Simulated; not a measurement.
Dissociation curve of AsH, triplet.

Computed with: ROHF/aug-cc-pVDZ; UHF/aug-cc-pVDZ; UMP2 = unnamed code with MP2 on UHF/aug-cc-pVDZ, cores with 3d frozen; UCCSD = CCSD on UHF/aug-cc-pVDZ, cores with 3d frozen; UCCSD(T) = unnamed code with CCSD(T) on UHF/aug-cc-pVDZ, cores with 3d frozen; CASSCF(6,5)/aug-cc-pVDZ; MRCISD+Q = FIC MRCISD+Q on CASSCF(6,5)/aug-cc-pVDZ, cores with 3d frozen; NEVPT2 = SC NEVPT2 on CASSCF(6,5)/aug-cc-pVDZ, cores with 3d frozen; NEVPT4(SD) = FIC NEVPT4(SD) on CASSCF(6,5)/aug-cc-pVDZ, cores with 3d frozen; UCCSDT = CCSDT on UHF/aug-cc-pVDZ, cores with 3d frozen; UCCSDT(Q) = CCSDT(Q) on UHF/aug-cc-pVDZ, cores with 3d frozen run with an electronic-structure code; UKS-PBE = unrestricted PBE/aug-cc-pVDZ run with an electronic-structure code; UKS-PBE0 = unrestricted PBE0/aug-cc-pVDZ; FCI = full CI/aug-cc-pVDZ, cores with 3d frozen.

All curves are set to zero at 1.53 Å and compared with full CI in the same basis at 1.53, 1.59, 1.63, 1.67, 1.77, 1.89, 2.06, 2.30, 2.52, 2.72, 3.03, 3.38, 3.79, 4.13, 4.65, 5.40, 6.19 Å.

Q: Order the methods by the spread of their error (largest minus smallest) over these points.

A: UCCSDT(Q) has the smallest spread and ROHF the largest. In order (mEh): UCCSDT(Q) 0.44, UCCSDT 0.57, MRCISD+Q 0.96, NEVPT4(SD) 1.85, UCCSD(T) 2.98, UCCSD 4.92, NEVPT2 5.14, UKS-PBE0 10.57, UKS-PBE 10.68, CASSCF(6,5) 12.72, UMP2 18.21, UHF 34.91, ROHF 60.27.

Errors against full CI at some of the points (mEh):

```csv
method,1.89 Å,2.30 Å,3.03 Å,3.79 Å,6.19 Å
UCCSDT(Q),0.0,0.0,-0.1,-0.2,-0.4
UCCSDT,0.0,0.2,0.0,-0.2,-0.4
MRCISD+Q,-0.1,-0.2,-0.7,-0.9,-1.0
NEVPT4(SD),-0.3,-0.7,-1.5,-1.8,-1.9
UCCSD(T),0.3,1.6,1.3,-0.3,-0.6
UCCSD,0.9,2.9,0.7,-1.4,-1.7
NEVPT2,-1.2,-2.4,-4.3,-4.9,-5.1
UKS-PBE0,2.8,9.2,9.2,8.2,8.0
UKS-PBE,-0.9,2.7,9.2,9.7,9.7
"CASSCF(6,5)",-2.2,-5.4,-10.5,-12.2,-12.7
UMP2,4.5,10.7,-3.7,-7.0,-7.5
UHF,6.7,-1.1,-22.9,-27.4,-28.2
ROHF,7.6,22.8,60.3,55.3,54.5
```

The unrestricted determinant behind UHF, UMP2, UCCSD, UCCSD(T), UCCSDT, UCCSDT(Q) is spin-contaminated at 2.06 to 6.19 Å (<S²> up to 3.0, against 2.00 for a pure triplet). The unrestricted determinant behind UKS-PBE is spin-contaminated at 2.52 to 6.19 Å (<S²> up to 3.0, against 2.00 for a pure triplet). The unrestricted determinant behind UKS-PBE0 is spin-contaminated at 2.30 to 6.19 Å (<S²> up to 3.0, against 2.00 for a pure triplet).
